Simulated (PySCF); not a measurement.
Gas-phase reaction: 2 H₂BNH₂ = 2 BH₃ + N₂H₂

Energies from PySCF, thermal terms from the rigid-rotor harmonic-oscillator model, ideal gas at 1 bar. † marks an energy on the PBE0/def2-TZVP geometry and frequencies; other levels use their own. 6-31G* has spherical d functions here. All species are closed-shell singlets. B3LYP is the form with VWN-RPA correlation. H₂BNH₂: computed as isolated molecules; such fragments, hydroxides, amides, oligomers or adducts are transient or little studied in the gas.

PBE0/def2-SVP† gives ΔH°(298 K) = 604 kJ.

### Question
What do PBE/def2-SVP, BLYP/def2-TZVP†, B3LYP/6-31G* give?

### Answer
PBE/def2-SVP: 595 kJ; BLYP/def2-TZVP†: 545 kJ; B3LYP/6-31G*: 538 kJ. For scale, ΔH°(298 K) is 604 kJ at this level, 574 kJ at ωB97M-V/def2-TZVP†, and runs from 473 to 660 kJ over the 20 levels computed.
